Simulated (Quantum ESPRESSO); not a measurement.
# ZnS/Si(110) interfaces: a series in the in-plane cubic lattice constant, part 3 of 11

Aim: how the results for ZnS/Si(110) interfaces change with the in-plane cubic lattice constant.

Quantum ESPRESSO 7.5; plane-wave DFT, LDA, GBRV ultrasoft pseudopotentials.

So far. Step 2 (Relaxing cell and ions, 5.312 Å):  The last row is no step: it is a fresh SCF in the final cell with a new plane-wave basis, +3 meV from the row before.

### Step 5. Relaxing cell and ions, 5.312 Å

System of this step: Si, held at a = 5.312 Å in the (110) plane. The structure is orthorhombic, space group Imma (No. 74). The conventional cell has a = 3.756 Å, b = 3.831 Å, c = 5.312 Å, α = 90.00°, β = 90.00°, γ = 90.00°. Nearest to Si lie 4 Si at 2.30 to 2.33 Å.

The input, m0.relax.in:

```
&control
  prefix = 'm0.relax'
  outdir = './out'
  pseudo_dir = './pseudo'
  nstep = 70
  forc_conv_thr = 0.0004
  calculation = 'vc-relax'
/
&system
  ibrav = 0
  nat = 4
  ntyp = 1
  ecutwfc = 48
  ecutrho = 240
  occupations = 'smearing'
  smearing = 'fd'
  degauss = 0.002
/
&electrons
  conv_thr = 1e-09
  mixing_beta = 0.4
  electron_maxstep = 120
/
&ions
/
&cell
  cell_dofree = 'z'
  press_conv_thr = 0.4
/
ATOMIC_SPECIES
  Si  28.0850  si_lda_v1.uspp.F.UPF
CELL_PARAMETERS angstrom
  5.31200000000000 0.00000000000000 0.00000000000000
  0.00000000000000 3.75615122166294 0.00000000000000
  0.00000000000000 0.00000000000000 3.83089863097403
ATOMIC_POSITIONS crystal
  Si  0.000000000000 0.000000000000 0.000000000000
  Si  0.250000000000 0.500000000000 0.000000000000
  Si  0.500000000000 0.500000000000 0.500000000000
  Si  0.750000000000 0.000000000000 0.500000000000
K_POINTS automatic
  3 4 4 0 0 0
```

Started as:

```bash
> OMP_NUM_THREADS=1 mpirun -n 4 pw.x -nk 2 -in m0.relax.in > m0.relax.out
```

Output:

```text
[banner, memory and clock lines left out]
Program PWSCF v.7.5 starts

          URL

     Found identity + ( -0.5000 -0.5000 -0.5000) symmetry
     This is a supercell, fractional translations are disabled
     Message from routine setup:
     using ibrav=0 with symmetry is DISCOURAGED, use correct ibrav instead

     bravais-lattice index     =            0
     lattice parameter (alat)  =      10.0382  a.u.
     unit-cell volume          =     515.8203 (a.u.)^3
     number of atoms/cell      =            4
     number of atomic types    =            1
     number of electrons       =        16.00
     number of Kohn-Sham states=           12
     kinetic-energy cutoff     =      48.0000  Ry
     charge density cutoff     =     240.0000  Ry
     scf convergence threshold =      1.0E-09
     mixing beta               =       0.4000
     number of iterations used =            8  plain     mixing
     energy convergence thresh.=      1.0E-04
     force convergence thresh. =      4.0E-04
     press convergence thresh. =      4.0E-01
     Exchange-correlation= SLA  PZ   NOGX NOGC
                           (   1   1   0   0   0   0   0)
     nstep                     =           70

     celldm(1)=  10.038225  celldm(2)=   0.000000  celldm(3)=   0.000000
     celldm(4)=   0.000000  celldm(5)=   0.000000  celldm(6)=   0.000000

     crystal axes: (cart. coord. in units of alat)
               a(1) = (   1.000000   0.000000   0.000000 )
               a(2) = (   0.000000   0.707107   0.000000 )
               a(3) = (   0.000000   0.000000   0.721178 )

     reciprocal axes: (cart. coord. in units 2 pi/alat)
               b(1) = (  1.000000  0.000000  0.000000 )
               b(2) = (  0.000000  1.414214  0.000000 )
               b(3) = (  0.000000  0.000000  1.386620 )

     PseudoPot. # 1 for Si read from file:
     ./pseudo/si_lda_v1.uspp.F.UPF
     Pseudo is Ultrasoft + core correction, Zval =  4.0
     Generated by new atomic code, or converted to UPF format
     Using radial grid of  899 points,  6 beta functions with:
                l(1) =   0
                l(2) =   0
                l(3) =   1
                l(4) =   1
                l(5) =   2
                l(6) =   2
     Q(r) pseudized with  8 coefficients,  rinner =    0.900   0.900   0.900
                                                       0.900   0.900

     atomic species   valence    mass     pseudopotential
     Si                4.00    28.08500     Si( 1.00)

      4 Sym. Ops. (no inversion) found

   Cartesian axes

     site n.     atom                  positions (alat units)
         1        Si     tau(   1) = (   0.0000000   0.0000000   0.0000000  )
         2        Si     tau(   2) = (   0.2500000   0.3535534   0.0000000  )
         3        Si     tau(   3) = (   0.5000000   0.3535534   0.3605891  )
         4        Si     tau(   4) = (   0.7500000   0.0000000   0.3605891  )

     number of k points=    18  Fermi-Dirac smearing, width (Ry)=  0.0020
                       cart. coord. in units 2pi/alat
        k(    1) = (   0.0000000   0.0000000   0.0000000), wk =   0.0416667
        k(    2) = (   0.0000000   0.0000000   0.3466550), wk =   0.0833333
        k(    3) = (   0.0000000   0.0000000  -0.6933099), wk =   0.0416667
        k(    4) = (   0.0000000   0.3535534   0.0000000), wk =   0.0833333
        k(    5) = (   0.0000000   0.3535534   0.3466550), wk =   0.1666667
        k(    6) = (   0.0000000   0.3535534  -0.6933099), wk =   0.0833333
        k(    7) = (   0.0000000  -0.7071068   0.0000000), wk =   0.0416667
        k(    8) = (   0.0000000  -0.7071068   0.3466550), wk =   0.0833333
        k(    9) = (   0.0000000  -0.7071068  -0.6933099), wk =   0.0416667
        k(   10) = (   0.3333333   0.0000000   0.0000000), wk =   0.0833333
        k(   11) = (   0.3333333   0.0000000   0.3466550), wk =   0.1666667
        k(   12) = (   0.3333333   0.0000000  -0.6933099), wk =   0.0833333
        k(   13) = (   0.3333333   0.3535534   0.0000000), wk =   0.1666667
        k(   14) = (   0.3333333   0.3535534   0.3466550), wk =   0.3333333
        k(   15) = (   0.3333333   0.3535534  -0.6933099), wk =   0.1666667
        k(   16) = (   0.3333333  -0.7071068   0.0000000), wk =   0.0833333
        k(   17) = (   0.3333333  -0.7071068   0.3466550), wk =   0.1666667
        k(   18) = (   0.3333333  -0.7071068  -0.6933099), wk =   0.0833333

     Dense  grid:    32409 G-vectors     FFT dimensions: (  50,  36,  36)

     Smooth grid:    23197 G-vectors     FFT dimensions: (  45,  32,  32)

     Initial potential from superposition of free atoms

     starting charge      15.9976, renormalised to      16.0000
     Starting wfcs are   16 randomized atomic wfcs

     per-process dynamical memory:    19.0 Mb

     Self-consistent Calculation

     iteration #  1     ecut=    48.00 Ry     beta= 0.40
     Davidson diagonalization with overlap
     ethr =  1.00E-02,  avg # of iterations =  3.4

     Threshold (ethr) on eigenvalues was too large:
     Diagonalizing with lowered threshold

     Davidson diagonalization with overlap
     ethr =  7.58E-04,  avg # of iterations =  1.1

     total energy              =     -38.51482821 Ry
     estimated scf accuracy    <       0.12912345 Ry

     iteration #  2     ecut=    48.00 Ry     beta= 0.40
     Davidson diagonalization with overlap
     ethr =  8.07E-04,  avg # of iterations =  1.0

     total energy              =     -38.50578865 Ry
     estimated scf accuracy    <       0.03418677 Ry

     iteration #  3     ecut=    48.00 Ry     beta= 0.40
     Davidson diagonalization with overlap
     ethr =  2.14E-04,  avg # of iterations =  2.7

     total energy              =     -38.50859439 Ry
     estimated scf accuracy    <       0.00065777 Ry

     iteration #  4     ecut=    48.00 Ry     beta= 0.40
     Davidson diagonalization with overlap
     ethr =  4.11E-06,  avg # of iterations =  5.6

     total energy              =     -38.50886541 Ry
     estimated scf accuracy    <       0.00010044 Ry

     iteration #  5     ecut=    48.00 Ry     beta= 0.40
     Davidson diagonalization with overlap
     ethr =  6.28E-07,  avg # of iterations =  2.4

     total energy              =     -38.50888937 Ry
     estimated scf accuracy    <       0.00000103 Ry

     iteration #  6     ecut=    48.00 Ry     beta= 0.40
     Davidson diagonalization with overlap
     ethr =  6.46E-09,  avg # of iterations =  4.9

     total energy              =     -38.50889190 Ry
     estimated scf accuracy    <       0.00000068 Ry

     iteration #  7     ecut=    48.00 Ry     beta= 0.40
[...]
Initial potential from superposition of free atoms

     starting charge      15.9976, renormalised to      16.0000
     Starting wfcs are   16 randomized atomic wfcs

     per-process dynamical memory:    43.3 Mb

     Self-consistent Calculation

     iteration #  1     ecut=    48.00 Ry     beta= 0.40
     Davidson diagonalization with overlap
     ethr =  1.00E-06,  avg # of iterations = 14.7

     total energy              =     -38.51554776 Ry
     estimated scf accuracy    <       0.12921784 Ry

     iteration #  2     ecut=    48.00 Ry     beta= 0.40
     Davidson diagonalization with overlap
     ethr =  8.08E-04,  avg # of iterations =  1.0

     total energy              =     -38.50688583 Ry
     estimated scf accuracy    <       0.03316153 Ry

     iteration #  3     ecut=    48.00 Ry     beta= 0.40
     Davidson diagonalization with overlap
     ethr =  2.07E-04,  avg # of iterations =  1.4

     total energy              =     -38.50929291 Ry
     estimated scf accuracy    <       0.00066985 Ry

     iteration #  4     ecut=    48.00 Ry     beta= 0.40
     Davidson diagonalization with overlap
     ethr =  4.19E-06,  avg # of iterations =  2.9

     total energy              =     -38.50951751 Ry
     estimated scf accuracy    <       0.00010954 Ry

     iteration #  5     ecut=    48.00 Ry     beta= 0.40
     Davidson diagonalization with overlap
     ethr =  6.85E-07,  avg # of iterations =  1.4

     total energy              =     -38.50952326 Ry
     estimated scf accuracy    <       0.00000780 Ry

     iteration #  6     ecut=    48.00 Ry     beta= 0.40
     Davidson diagonalization with overlap
     ethr =  4.87E-08,  avg # of iterations =  2.4

     total energy              =     -38.50952595 Ry
     estimated scf accuracy    <       0.00000234 Ry

     iteration #  7     ecut=    48.00 Ry     beta= 0.40
     Davidson diagonalization with overlap
     ethr =  1.46E-08,  avg # of iterations =  1.1

     total energy              =     -38.50952595 Ry
     estimated scf accuracy    <       0.00000034 Ry

     iteration #  8     ecut=    48.00 Ry     beta= 0.40
     Davidson diagonalization with overlap
     ethr =  2.14E-09,  avg # of iterations =  2.1

     total energy              =     -38.50952603 Ry
     estimated scf accuracy    <          8.2E-09 Ry

     iteration #  9     ecut=    48.00 Ry     beta= 0.40
     Davidson diagonalization with overlap
     ethr =  5.09E-11,  avg # of iterations =  4.0

     total energy              =     -38.50952604 Ry
     estimated scf accuracy    <          1.3E-09 Ry

     iteration # 10     ecut=    48.00 Ry     beta= 0.40
     Davidson diagonalization with overlap
     ethr =  8.36E-12,  avg # of iterations =  2.7

     total energy              =     -38.50952604 Ry
     estimated scf accuracy    <          2.1E-09 Ry

     iteration # 11     ecut=    48.00 Ry     beta= 0.40
     Davidson diagonalization with overlap
     ethr =  8.36E-12,  avg # of iterations =  1.9

     total energy              =     -38.50952604 Ry
     estimated scf accuracy    <          4.8E-11 Ry

     iteration # 12     ecut=    48.00 Ry     beta= 0.40
     Davidson diagonalization with overlap
     ethr =  2.98E-13,  avg # of iterations =  2.7

     End of self-consistent calculation

          k = 0.0000 0.0000 0.0000 (  2917 PWs)   bands (ev):

    -5.8158  -1.5332  -1.4258   3.1684   3.5824   6.2178   6.4607   6.5234
     6.6151   7.0853   8.7922   8.8180

          k = 0.0000 0.0000 0.3429 (  2926 PWs)   bands (ev):

    -5.2821  -2.0315  -0.8483   1.8488   3.5943   4.0045   4.6719   6.1863
     7.5787   9.6316   9.6793   9.8749

          k = 0.0000 0.0000-0.6858 (  2928 PWs)   bands (ev):

    -3.7870  -3.7870   0.8605   0.8605   2.5058   2.5058   5.1018   5.1018
     8.8546   8.8546  11.3103  11.3103

          k = 0.0000 0.3536 0.0000 (  2918 PWs)   bands (ev):

    -5.2433  -1.8266  -0.9202   1.9558   3.6267   3.7866   4.8133   5.9226
     7.1478   9.2066   9.3795   9.7333

          k = 0.0000 0.3536 0.3429 (  2921 PWs)   bands (ev):

    -4.7090  -1.4305  -1.2605   2.3326   2.4049   2.8371   4.4541   4.4839
     7.4534   9.4168  10.2730  10.7064

          k = 0.0000 0.3536-0.6858 (  2934 PWs)   bands (ev):

    -3.2087  -3.2087   0.3961   0.3961   2.9317   2.9317   3.5238   3.5238
     8.3220   8.3220   9.0401   9.0401

          k = 0.0000-0.7071 0.0000 (  2932 PWs)   bands (ev):

    -3.6403  -3.6403   0.8928   0.8928   2.5649   2.5649   4.8110   4.8110
     8.5169   8.5169  11.1246  11.1246

          k = 0.0000-0.7071 0.3429 (  2914 PWs)   bands (ev):

    -3.1004  -3.1004   0.3245   0.3245   2.9556   2.9556   3.5213   3.5213
     8.2496   8.2496   8.8554   8.8554

          k = 0.0000-0.7071-0.6858 (  2944 PWs)   bands (ev):

    -1.5694  -1.5694  -1.5694  -1.5694   3.4894   3.4894   3.4894   3.4894
     6.9752   6.9752   6.9752   6.9752

          k = 0.3333 0.0000 0.0000 (  2918 PWs)   bands (ev):

    -5.3078  -3.8193   1.4166   3.6280   4.0325   4.4226   4.9282   5.2974
     6.8558   7.9456   8.2451  10.6945

          k = 0.3333 0.0000 0.3429 (  2926 PWs)   bands (ev):

    -4.8002  -3.4441   0.1636   1.7732   3.3445   4.4060   5.4395   5.6072
     8.1305   8.6114   9.6761  10.2287

          k = 0.3333 0.0000-0.6858 (  2924 PWs)   bands (ev):

    -3.5565  -3.5565  -0.4937  -0.4937   4.5540   4.5540   5.2098   5.2098
     8.6331   8.6331   9.8172   9.8176

          k = 0.3333 0.3536 0.0000 (  2920 PWs)   bands (ev):

    -4.7589  -3.3839   0.3309   1.9902   3.3065   4.0395   5.1165   5.5079
     7.7920   8.3541   9.8539  10.0199

          k = 0.3333 0.3536 0.3429 (  2933 PWs)   bands (ev):

    -4.2477  -2.9712   0.0759   1.6297   2.0322   3.1523   4.3014   5.0974
     8.8508   9.6494   9.8473  10.7795

          k = 0.3333 0.3536-0.6858 (  2934 PWs)   bands (ev):

    -2.9860  -2.9860  -0.3218  -0.3218   2.7610   2.7610   4.2531   4.2531
     8.1775   8.1775  11.3387  11.3387

          k = 0.3333-0.7071 0.0000 (  2934 PWs)   bands (ev):

    -3.4060  -3.4060  -0.4275  -0.4275   4.5179   4.5179   4.9215   4.9215
     8.2376   8.2376   9.7498   9.7499

          k = 0.3333-0.7071 0.3429 (  2944 PWs)   bands (ev):

    -2.8748  -2.8748  -0.3266  -0.3266   2.6896   2.6896   4.1773   4.1773
     8.1564   8.1564  11.2056  11.2056

          k = 0.3333-0.7071-0.6858 (  2932 PWs)   bands (ev):

    -1.4277  -1.4277  -1.4277  -1.4277   2.5904   2.5904   2.5904   2.5904
     9.1539   9.1539   9.1539   9.1539

     the Fermi energy is     6.5710 ev

!    total energy              =     -38.50952604 Ry
     estimated scf accuracy    <          4.8E-12 Ry
     smearing contrib. (-TS)   =      -0.00007958 Ry
     internal energy E=F+TS    =     -38.50944646 Ry

     The total energy is F=E-TS. E is the sum of the following terms:
     one-electron contribution =      10.64451912 Ry
     hartree contribution      =       2.17941601 Ry
     xc contribution           =     -17.33385543 Ry
     ewald contribution        =     -33.99952616 Ry

     convergence has been achieved in  12 iterations

     Forces acting on atoms (cartesian axes, Ry/au):

     atom    1 type  1   force =     0.00006503    0.00000000    0.00000000
     atom    2 type  1   force =    -0.00006504    0.00000000    0.00000000
     atom    3 type  1   force =     0.00006504    0.00000000    0.00000000
     atom    4 type  1   force =    -0.00006503    0.00000000    0.00000000

     Total force =     0.000130     Total SCF correction =     0.000001

     Computing stress (Cartesian axis) and pressure

          total   stress  (Ry/bohr**3)                   (kbar)     P=       21.00
   0.00012426   0.00000000   0.00000000           18.28        0.00        0.00
   0.00000000   0.00030352   0.00000000            0.00       44.65        0.00
   0.00000000   0.00000000   0.00000042            0.00        0.00        0.06

     XML data file, charge density, pseudopotentials, collected wavefunctions

                                        0.00s GPU  (    1748 calls)
```

It took 19 s on 4 MPI ranks of Arm Neoverse V1, shared host; peak memory 0.31 GiB.

Relaxation path:

| step | energy less that of the first step (eV) | largest force (eV/Å) | volume (Å³) |
| --- | --- | --- | --- |
| 1 | 0.0000 | 0.2226 | 76.44 |
| 2 | -0.0045 | 0.1158 | 76.61 |
| 3 | -0.0074 | 0.0369 | 76.87 |
| 4 | -0.0086 | 0.0061 | 77.19 |
| 5 | -0.0086 | 0.0045 | 77.26 |
| 6 | -0.0087 | 0.0017 | 77.27 |
| 7 | -0.0086 | 0.0017 | 77.27 |

| cell as run | before | after | change |
| --- | --- | --- | --- |
| a (Å) | 5.312 | 5.312 | +0.0 % |
| b (Å) | 3.756 | 3.756 | +0.0 % |
| c (Å) | 3.831 | 3.873 | +1.1 % |
| volume (Å³/atom) | 19.11 | 19.32 | +1.1 % |

The atoms that moved most (Å, as changes of fractional coordinates times the final cell):

| atom | dx | dy | dz | length |
| --- | --- | --- | --- | --- |
| Si3 | -0.013 | 0.000 | 0.000 | 0.013 |
| Si4 | 0.013 | 0.000 | 0.000 | 0.013 |
| Si2 | 0.013 | 0.000 | 0.000 | 0.013 |
| Si1 | -0.013 | 0.000 | 0.000 | 0.013 |

 The last row is no step: it is a fresh SCF in the final cell with a new plane-wave basis, +0 meV from the row before.

This step gave:

```
free energy             : -523.9488 eV
energy at zero smearing : -523.9483 eV
Fermi energy            : 6.571 eV
```

[end of part 3 of 11]

[Logs are printed without paths, hosts, clocks, repeated set-up lines and the standing remarks that a program may print on its own settings, such as how far it seeks lower states.]

[Hosts, paths, dates, database ids (printed as entryN), source tags and the programs' standing remarks are cut or masked in the printed files.]

[Maps of the electrostatic potential energy from the unnamed code leave out the sawtooth potential of an applied field or a dipole correction, so their vacuum need not be flat; planar profiles and work functions include it.]
